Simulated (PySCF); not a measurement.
Gas-phase reaction: Ga2H6 + 2 F + Cl2 = 2 GaH2Cl + 2 HF

Computed with PySCF and rigid-rotor harmonic-oscillator thermochemistry at 1 bar. † marks an energy on the PBE0/def2-TZVP geometry and frequencies; other levels use their own. CCSD(T) freezes the core. 6-31G* has spherical d functions here. Open shells (unrestricted): F (multiplicity 2, electronic degeneracy 6); the rest are closed-shell singlets. Spin-orbit splitting is ignored; it lowers the true energy and changes the entropy of F. B3LYP is the form with VWN-RPA correlation. Ga: all electrons, no relativistic terms. Ga2H6, GaH2Cl: computed as isolated molecules; such fragments, hydroxides, amides, oligomers or adducts are transient or little studied in the gas. CCSD(T) isn't extrapolated to the basis-set limit; its ΔH°(298 K) is -957.0 kJ in def2-SVP and -985.0 kJ in def2-TZVPP. The harmonic model lacks anharmonicity and excited electronic states, which grow with temperature; levels with a mode under 35 cm⁻¹ are left out.

```
level              ΔE electronic, kJ  ΔH°(298 K), kJ  ΔS°(298 K), J/K  ΔG°(800 K), kJ
-----------------  -----------------  --------------  ---------------  --------------
B3LYP/6-31G*                    -936            -924               35            -950
CCSD(T)/def2-SVP†               -969            -957               36            -984
M06-2X/def2-TZVP†              -1016           -1005               36           -1031
PBE/def2-SVP                    -997            -985               34           -1011
PBE0/def2-SVP†                  -978            -966               36            -993
r2SCAN/def2-TZVP†               -984            -972               36            -999
```
ΔH° is lowest at M06-2X/def2-TZVP† and highest at B3LYP/6-31G*. No reference value is set beside these.
